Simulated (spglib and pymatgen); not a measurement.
An unreduced description of a crystal follows.

```xyz
13
Lattice="8.9472 0.0000 -5.1357 -4.4736 4.4736 2.5679 4.4736 -13.4208 2.5679" Properties=species:S:1:pos:R:3 pbc="T T T"
Dy     5.2357    -5.1019    -0.0905
Mn     7.7012    -9.5755    -0.0905
Mn     7.4725    -7.3387    -1.3745
Mn     9.7093    -6.4108    -2.6584
Mn     6.5446    -0.6283    -2.6584
Mn    -1.4747     1.6085     1.1934
Mn     0.7621     1.3798    -0.0905
Mn     3.9268    -9.5755     2.4773
Mn     2.9989    -7.3387     1.1934
Mn     5.2357     1.8372    -2.6584
Mn     0.7621    -3.7930     2.4773
Mn     2.9989     1.6085    -1.3745
Mn     2.7702    -0.6283    -0.0905
```

Q: Determine the space group and list the independent atoms.

A: Tetragonal, point group 4/mmm, Pearson symbol tI26; the primitive cell holds 13 atoms. Sites, in one of the equivalent choices of origin:

Space group I4/mmm (No. 139); a = b = 8.9472 Å, c = 5.1357 Å, α = β = γ = 90.00°

| atom | site | symmetry | x | y | z |
|---|---|---|---|---|---|
| Dy | 2a | 4/mmm | 0.0000 | 0.0000 | 0.0000 |
| Mn | 8j | m2m. | 0.0000 | 0.2244 | 0.5000 |
| Mn | 8f | ..2/m | 0.2500 | 0.2500 | 0.2500 |
| Mn | 8i | m2m. | 0.0000 | 0.3537 | 0.0000 |

Structure: Materials Project mp-20656, relaxed with DFT. Worked out with spglib and pymatgen to 0.01 Å.
